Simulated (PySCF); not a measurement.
FSi, SMILES F[Si] (connectivity only; charge and spin as stated), charge +1, multiplicity 1.

Geometry: B3LYP-D3(BJ)/def2-TZVPD.

Two levels are set side by side: PBE/def2-TZVPD (PySCF) and HF/def2-TZVPD (PySCF). Same geometry, gas phase. Differences are taken from unrounded values.

```csv
quantity,HF,PBE,PBE minus HF
orbital gap (eV),14.16,5.71,-8.45
highest occupied level (eV),-20.64,-16.58,4.06
lowest empty level (eV),-6.48,-10.87,-4.39
mean polarisability (bohr³),18.6,19.1,0.5
```

PBE's occupied levels lie high since its potential decays too fast outside the molecule; exact exchange lowers them and widens the gap. Differences between two approximate levels are no errors against the true value.

Rough cost on one machine, each run with all the roots and properties that it gave: HF against PBE about 1/6.
